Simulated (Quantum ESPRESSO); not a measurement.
Quantum ESPRESSO 7.5, DFT, PBE, plane waves, SSSP 1.1.2 efficiency PBE: hcp Ti, atoms displaced, 4 atoms. Basis and mesh were picked for this test and aren't claimed converged.

```
Item                                                    Result
----------------------------  --------------------------------
cell                          5.90, 2.95, 4.68 Å; 90, 90, 120°
distance to the nearest atom                    2.71 to 2.80 Å
task                                                       scf
k mesh                                                   4×8×5
ecutwfc                                                  45 Ry
ecutrho                                                 360 Ry
occupations                                           smearing
smearing                                                    mv
degauss                                                0.02 Ry
conv_thr                                              4e-09 Ry
tprnfor                                                   true
tstress                                                  false
k-point pools (-nk)                                          8
diagonalization                                david (default)
k-points computed                                           82
bands                                                       29
electrons                                                   48
G-vectors of the density                                 54919
FFT grid                                              72×36×54
```

Settings of this run: mixing_mode = local-TF, mixing_beta = 0.1, mixing_ndim = 8; 8 ranks.

```
SCF iteration  band solver's avg # of iterations (first pass)  estimated scf accuracy (Ry)
-------------  ----------------------------------------------  ---------------------------
1                                                         4.7                   2.51763430
2                                                         1.1                   2.13739206
3                                                         3.0                   0.23381147
4                                                         2.2                   0.00757483
5                                                         8.5                   0.00444260
6                                                         1.1                   0.00268488
7                                                         2.1                   0.00384523
8                                                         3.4                   0.00005598
9                                                         7.3                   0.00002360
10                                                        1.4                   0.00004506
11                                                        3.6                   0.00000593
12                                                        4.8                   0.00001084
13                                                        4.2                   0.00000362
14                                                        3.0                   0.00000036
15                                                        4.6                   0.00000078
16                                                        1.0                   0.00000078
17                                                        3.6                   0.00000003
18                                                        4.2                   0.00000004
19                                                        1.1                   0.00000004
20                                                        1.0                   0.00000004
21                                                        1.0                   0.00000002
22                                                        1.0                   0.00000002
23                                                        1.0                   0.00000002
24                                                        4.4                   0.00000001
25                                                        1.0                      3.5E-09
```

It converged after 25 SCF iterations.

Q: The cycle is slow. Which setting should be changed?

A: One answer among several that fit: mixing_beta = 0.4 (13 SCF iterations) or mixing_beta = 0.7 (13 SCF iterations), all else kept. The other changes of this size gave: mixing_beta = 0.2 (16); mixing_mode = plain (22); mixing_mode = TF (23). The first change moves the result by: energy equal as printed, forces (largest component) 0.12 meV/Å. Counts are of single runs.
